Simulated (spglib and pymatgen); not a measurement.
Mg$_{2}$GeSe$_{4}$ in Pnma

Space group Pnma (No. 62); a = 13.500 Å, b = 7.854 Å, c = 6.338 Å, α = 90.00°, β = 90.00°, γ = 90.00°

```json
[
 {"atom": "Mg", "site": "4c", "symmetry": ".m.", "x": "0.2308", "y": "0.2500", "z": "0.4973"},
 {"atom": "Mg", "site": "4a", "symmetry": "-1", "x": "0.0000", "y": "0.0000", "z": "0.0000"},
 {"atom": "Ge", "site": "4c", "symmetry": ".m.", "x": "0.0886", "y": "0.7500", "z": "0.4104"},
 {"atom": "Se", "site": "4c", "symmetry": ".m.", "x": "0.4071", "y": "0.2500", "z": "0.2784"},
 {"atom": "Se", "site": "8d", "symmetry": "1", "x": "0.1682", "y": "0.5156", "z": "0.2450"},
 {"atom": "Se", "site": "4c", "symmetry": ".m.", "x": "0.0708", "y": "0.2500", "z": "0.7481"}
]
```

### Question
Expand the sites to the full conventional cell.

### Answer
28 atoms, in fractional coordinates:

```
atom       x       y       z
----  ------  ------  ------
Mg    0.2308  0.2500  0.4973
Mg    0.2692  0.7500  0.9973
Mg    0.7308  0.2500  0.0027
Mg    0.7692  0.7500  0.5027
Mg    0.0000  0.0000  0.0000
Mg    0.0000  0.5000  0.0000
Mg    0.5000  0.0000  0.5000
Mg    0.5000  0.5000  0.5000
Ge    0.0886  0.7500  0.4104
Ge    0.4114  0.2500  0.9104
Ge    0.5886  0.7500  0.0896
Ge    0.9114  0.2500  0.5896
Se    0.0929  0.7500  0.7784
Se    0.4071  0.2500  0.2784
Se    0.5929  0.7500  0.7216
Se    0.9071  0.2500  0.2216
Se    0.1682  0.5156  0.2450
Se    0.1682  0.9844  0.2450
Se    0.3318  0.0156  0.7450
Se    0.3318  0.4844  0.7450
Se    0.6682  0.5156  0.2550
Se    0.6682  0.9844  0.2550
Se    0.8318  0.0156  0.7550
Se    0.8318  0.4844  0.7550
Se    0.0708  0.2500  0.7481
Se    0.4292  0.7500  0.2481
Se    0.5708  0.2500  0.7519
Se    0.9292  0.7500  0.2519
```

Structure: Materials Project mp-1192564, relaxed with DFT. By spglib and pymatgen, symprec 0.01 Å.
